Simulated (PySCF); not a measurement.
Ligand exchange on a metal centre used in film growth or etching (Mo F-CH3). Isolated molecules, 0 K electronic values unless said otherwise. One relaxed conformer stands for each flexible species; it need not be the lowest.

Level of theory: B3LYP-D3(BJ)/def2-TZVP // BP86-D3(BJ)/def2-SVP run with PySCF. B3LYP has the VWN-RPA correlation part, as in Gaussian. 

```csv
species,HOMO (eV),charge on the central atom (Mulliken) (e)
0 of 6 F replaced by CH3,-12.51,2.10
1 of 6 F replaced by CH3 ([Mo(F)5(CH3)]),___,1.76
2 of 6 F replaced by CH3,-8.72,1.56
3 of 6 F replaced by CH3 ([Mo(F)3(CH3)3]),___,1.43
4 of 6 F replaced by CH3,-7.86,1.25
5 of 6 F replaced by CH3 ([Mo(F)(CH3)5]),-7.27,1.14
6 of 6 F replaced by CH3 ([Mo(CH3)6]),-6.80,___
```

**Question.** Complete the blanks.

**Answer.** 
- 1 of 6 F replaced by CH3 ([Mo(F)5(CH3)]), HOMO (eV): -9.59
- 3 of 6 F replaced by CH3 ([Mo(F)3(CH3)3]), HOMO (eV): -8.41
- 6 of 6 F replaced by CH3 ([Mo(CH3)6]), charge on the central atom (Mulliken) (e): 1.05
